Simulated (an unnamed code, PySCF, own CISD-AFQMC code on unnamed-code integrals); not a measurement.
C2H2, SMILES `[C]=C` (lower singlet) (charge 0, multiplicity 1). This singlet lies 2.06 eV below the relaxed triplet at the level B3LYP-D3(BJ)/def2-TZVP (PySCF).

Z-matrix (Å, degrees):
```
C
C 1 1.2908
H 1 1.0874 2 120.46
H 1 1.0874 3 119.08 2 -180.00
```
Charge 0, spin multiplicity 1.

Frozen-core correlation energies in cc-pVTZ at a geometry from B3LYP-D3(BJ)/def2-TZVP, on an HF energy of -76.79393 Ha (<S^2> = 0.00, restricted and unstable towards unrestricted orbitals). Wave-function levels are from the unnamed code, the walk from an own CISD-AFQMC code on the unnamed code integrals (time step 0.005/Ha, trial state from CCSD amplitudes, largest double 0.10).

```json
[
 {"level": "MP2", "correlation energy (mHa)": "-282.0"},
 {"level": "CCSD", "correlation energy (mHa)": "-308.7"},
 {"level": "CCSD(T)", "correlation energy (mHa)": "-322.8"}
]
```

**Question.** What correlation energy does phaseless AFQMC give, and where does it lie among these levels?

**Answer.** -323.5 ± 0.4 mHa (one standard error). AFQMC minus each level: MP2 -41.5 mHa, CCSD -14.8 mHa, CCSD(T) -0.7 mHa.
